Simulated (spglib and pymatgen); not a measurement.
**Cd2SeS in P3m1**

```cif
data_Cd2SSe
_chemical_formula_sum 'Cd2 Se1 S1'
_space_group_name_H-M_alt 'P3m1'
_space_group_IT_number 156
_space_group_name_Hall 'P 3 -2"'
_cell_length_a 4.29765
_cell_length_b 4.29765
_cell_length_c 7.00787
_cell_angle_alpha 90.000
_cell_angle_beta 90.000
_cell_angle_gamma 120.000
loop_
_atom_site_label
_atom_site_type_symbol
_atom_site_symmetry_multiplicity
_atom_site_Wyckoff_symbol
_atom_site_fract_x
_atom_site_fract_y
_atom_site_fract_z
_atom_site_occupancy
Cd1 Cd 1 a 0.00000 0.00000 0.49023 1
Cd2 Cd 1 b 0.33333 0.66667 0.00964 1
Se1 Se 1 b 0.33333 0.66667 0.62575 1
S1 S 1 a 0.00000 0.00000 0.12238 1
```

Problem. Describe the stacking of atomic layers parallel to (100) and the surface mesh of an ideal cut.

Solution. Surface mesh 4.298 Å × 7.008 Å, angle 90.0°, area 30.12 Å². The stacking repeats (up to a lateral shift) every 3.722 Å. Layers (atoms within 0.1 Å grouped), per mesh:

```csv
layer,height (Å),atoms,gap to next (Å)
1,0.00,Cd S,1.24
2,1.24,Cd Se,2.48
```

Structure: Materials Project mp-1226934, relaxed with DFT. (spglib and pymatgen; tolerance 0.01 Å.)
